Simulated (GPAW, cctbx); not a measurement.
## (AlSb)1(CdSe)1: what bonding does to one electron reflection, worked out

(AlSb)1(CdSe)1, Pmm2 (no. 25), a = 4.3903 Å, b = 4.3980 Å, c = 6.1846 Å, α = 90.00°, β = 90.00°, γ = 90.00°.

| atom | mult. | x | y | z |
| --- | --- | --- | --- | --- |
| Sb1 | 1 | 0 | 1/2 | 0.7692 |
| Cd1 | 1 | 1/2 | 1/2 | 0.4973 |
| Se1 | 1 | 1/2 | 0 | 0.2274 |
| Al1 | 1 | 0 | 0 | 0.0062 |

The cell is a (AlSb)1(CdSe)1 superlattice along [001] of the zinc-blende type, started at the mean lattice constant and relaxed freely, with no substrate.

A DFT run (GPAW, PBE, 450 eV, 6×6×4 k-points (along the axes of the calculation cell), Fermi–Dirac width 0.1 eV) gives the static X-ray structure factor of 110 as 21.219 e for the conventional cell; superposed free atoms give 20.943 e. **Problem.** Find the Fourier component V of the crystal potential and the two-beam extinction distance at 80 kV in both cases.

## 1. Geometry

The cell volume is Ω = 119.42 Å³ and d(110) = 3.1071 Å, so g = 1/d = 0.3218 Å⁻¹.

## 2. The nuclei

Electrons feel nuclei as well as electrons, so the nuclear charges are summed with the same phases.

Phase sums Σ exp(2πi h·x), turned so that the total is real and positive: Sb +1.000, Cd -1.000, Se +1.000, Al -1.000. Then F_Z = 51 × (+1.000) + 48 × (-1.000) + 34 × (+1.000) + 13 × (-1.000) = 24.00 e. The electron term has the same sign for this reflection.

## 3. Mott–Bethe

Poisson's equation, term by term, gives V = (e/4πε₀)(F_Z − F)/(πΩg²), with e/4πε₀ = 14.3996 V Å.

The prefactor is 14.3996 × 3.1071²/(π × 119.42) = 0.37055 V per electron. Free atoms: (24.00 − 20.943) × 0.37055 = 1.133 V. Crystal: (24.00 − 21.219) × 0.37055 = 1.031 V. F changes by +1.32 % and V by -9.0 %: the same 0.28 e is measured against F_Z − F = 3.1 e in place of F = 20.9 e.

## 4. Extinction distance

In the two-beam case ξ = 1/(λU) with U = 2γm₀eV/h², that is ξ = 150.41 V Å²/(γλV).

At 80 kV, λ = 0.04176 Å and γ = 1.1566. Free atoms: ξ = 2749 Å. Crystal: ξ = 3022 Å. The thickness fringes go as sin²(πt/ξ), so the two patterns slip by a quarter of a period when t|1/ξ₁ − 1/ξ₀| = 1/4, at t ≈ 761 nm. Thermal motion, absorption and many-beam coupling, left out here, change a real pattern.

## 5. Answer

V(110) is 1.03 V against 1.13 V, and ξ is 3022 against 2749 Å. Limits: static atoms, two beams.

What the underlying runs cost (AlCdSbSe), on shared hosts:

| program | run | level | atoms | k-mesh | cutoff | hardware | wall time |
| --- | --- | --- | --- | --- | --- | --- | --- |
| GPAW | relaxation | PBE | 4 | 5×5×4 | 570 eV | 4 MPI ranks of Arm Neoverse V1 | 78 s |
| GPAW | SCF and density | PBE | 4 | 6×6×4 | 450 eV | 4 MPI ranks of Arm Neoverse V1 | 20 s |
| cctbx | structure factors | – | – | – | – | 1 thread of Arm Neoverse V1 | 0.36 s |

Each time is that of one step. Some steps read the files of earlier runs, which need not all be listed here.
